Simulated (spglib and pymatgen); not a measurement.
An unreduced description of a crystal follows.

```
CELL_PARAMETERS angstrom
     -2.17250     2.33854    -2.53224
     11.16643     7.10551    -3.01808
      5.76731     1.04419    -3.98366
ATOMIC_POSITIONS crystal
  La 0.59866 0.67307 0.31875
  La 0.09866 0.17307 0.31875
  S  0.09866 0.92692 0.07260
  S  0.09866 0.41921 0.56489
  S  0.59866 0.42692 0.07260
  S  0.59866 0.91921 0.56489
  Sm 0.09866 0.67307 0.81875
  Sm 0.59866 0.17307 0.81875
```

Q: Determine the space group and list the independent atoms.

A: Trigonal, point group -3m, Pearson symbol hR4; the primitive cell holds 4 atoms. Sites, in one of the equivalent choices of origin:

Space group R-3m, hexagonal axes (No. 166); a = 4.074 Å, b = 4.074 Å, c = 20.055 Å, α = 90.00°, β = 90.00°, γ = 120.00°

```tsv
atom	site	symmetry	x	y	z
La	3a	-3m	0.0000	0.0000	0.0000
Sm	3b	-3m	0.0000	0.0000	0.5000
S	6c	3m	0.0000	0.0000	0.2461
```

Structure: Materials Project mp-1222697, relaxed with DFT. (spglib and pymatgen; tolerance 0.01 Å.)
